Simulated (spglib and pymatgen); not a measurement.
# Nb2Co12P7 in P-6

Space group P-6 (No. 174); a = b = 8.8115 Å, c = 3.5022 Å, α = β = 90.00°, γ = 120.00°

| atom | site | symmetry | x | y | z |
|---|---|---|---|---|---|
| Nb | 1f | -6.. | 0.6667 | 0.3333 | 0.5000 |
| Nb | 1c | -6.. | 0.3333 | 0.6667 | 0.0000 |
| Co | 3j | m.. | 0.1570 | 0.2772 | 0.0000 |
| Co | 3k | m.. | 0.0514 | 0.6127 | 0.5000 |
| Co | 3k | m.. | 0.2270 | 0.0981 | 0.5000 |
| Co | 3j | m.. | 0.4342 | 0.0648 | 0.0000 |
| P | 1a | -6.. | 0.0000 | 0.0000 | 0.0000 |
| P | 3k | m.. | 0.1206 | 0.4100 | 0.5000 |
| P | 3j | m.. | 0.4143 | 0.2968 | 0.0000 |

In the conventional cell, repeated periodically, the Nb atom at (0.6667, 0.3333, 0.5000) of the first cell is replaced by Sc; no atom relaxes.

**Question.** What space group results, and how do the sites split?

**Answer.** Hexagonal, point group -6 (order 6, from 6), Pearson symbol hP21. (No energy is implied.) Sites in one of the equivalent settings:

Space group P-6 (No. 174); a = b = 8.8115 Å, c = 3.5022 Å, α = β = 90.00°, γ = 120.00°

| atom | site | symmetry | x | y | z |
|---|---|---|---|---|---|
| Sc | 1f | -6.. | 0.6667 | 0.3333 | 0.5000 |
| Nb | 1c | -6.. | 0.3333 | 0.6667 | 0.0000 |
| Co | 3j | m.. | 0.1570 | 0.2772 | 0.0000 |
| Co | 3k | m.. | 0.0514 | 0.6127 | 0.5000 |
| Co | 3k | m.. | 0.2270 | 0.0981 | 0.5000 |
| Co | 3j | m.. | 0.4342 | 0.0648 | 0.0000 |
| P | 1a | -6.. | 0.0000 | 0.0000 | 0.0000 |
| P | 3k | m.. | 0.1206 | 0.4100 | 0.5000 |
| P | 3j | m.. | 0.4143 | 0.2968 | 0.0000 |

The structure is the DFT-relaxed one (GGA, GGA+U or r2SCAN) of Materials Project entry mp-15842. (spglib and pymatgen; tolerance 0.01 Å.)
